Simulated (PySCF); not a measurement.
Mean harmonic wavenumber (cm⁻¹) of eight boron compounds: PBE-D3(BJ) beside B3LYP-D3(BJ), computed with PySCF for isolated molecules in the bases named; differences from unrounded values. The eight are the first of their class met in an unordered collection, after screening for sound electronic states; none was chosen by its value. Each level has its own optimised geometry.

```json
[
 {"molecule": "C₂H₃BF₂O, SMILES C1OB([C@@H]1F)F", "basis": "def2-SVP", "B3LYP-D3(BJ)": "1229"},
 {"molecule": "C4H4BF, SMILES FB1C=CC=C1", "basis": "def2-SVP", "B3LYP-D3(BJ)": "1308"},
 {"molecule": "C3H5BO2, SMILES O1CB(C=C1)O", "basis": "def2-SVP", "B3LYP-D3(BJ)": "1362"},
 {"molecule": "B(All)(Cl)(OH) (C3H6BClO), SMILES C=CCB(Cl)O", "basis": "def2-SVP", "B3LYP-D3(BJ)": "1328"},
 {"molecule": "C3H5BFNO, SMILES O=CB(/C=N/C)F", "basis": "def2-SVP", "B3LYP-D3(BJ)": "1228"},
 {"molecule": "BH₃OSe₂, SMILES OB([SeH])[SeH]", "basis": "def2-SVP", "B3LYP-D3(BJ)": "1035"},
 {"molecule": "C₃H₇BO₂, SMILES OB1CC(O)C1", "basis": "def2-SVP", "B3LYP-D3(BJ)": "1390"},
 {"molecule": "B(F)(NH2)(NMe2) (C2H8BFN2), SMILES FB(N)N(C)C", "basis": "def2-SVP", "B3LYP-D3(BJ)": "1414"}
]
```

### Question
Estimate the PBE-D3(BJ) values and say how PBE-D3(BJ) differs from B3LYP-D3(BJ) over the set. (Estimate from the structure and the level; the computed values follow.)

### Answer

```json
[
 {"molecule": "C₂H₃BF₂O, SMILES C1OB([C@@H]1F)F", "PBE-D3(BJ)": "1192", "difference": "-37"},
 {"molecule": "C4H4BF, SMILES FB1C=CC=C1", "PBE-D3(BJ)": "1272", "difference": "-36"},
 {"molecule": "C3H5BO2, SMILES O1CB(C=C1)O", "PBE-D3(BJ)": "1325", "difference": "-37"},
 {"molecule": "B(All)(Cl)(OH) (C3H6BClO), SMILES C=CCB(Cl)O", "PBE-D3(BJ)": "1292", "difference": "-36"},
 {"molecule": "C3H5BFNO, SMILES O=CB(/C=N/C)F", "PBE-D3(BJ)": "1190", "difference": "-39"},
 {"molecule": "BH₃OSe₂, SMILES OB([SeH])[SeH]", "PBE-D3(BJ)": "1007", "difference": "-29"},
 {"molecule": "C₃H₇BO₂, SMILES OB1CC(O)C1", "PBE-D3(BJ)": "1352", "difference": "-37"},
 {"molecule": "B(F)(NH2)(NMe2) (C2H8BFN2), SMILES FB(N)N(C)C", "PBE-D3(BJ)": "1377", "difference": "-37"}
]
```
PBE-D3(BJ) lies below B3LYP-D3(BJ) in 8 and above it in 0 of the eight; the mean signed difference is -36 and the largest -39 cm⁻¹.
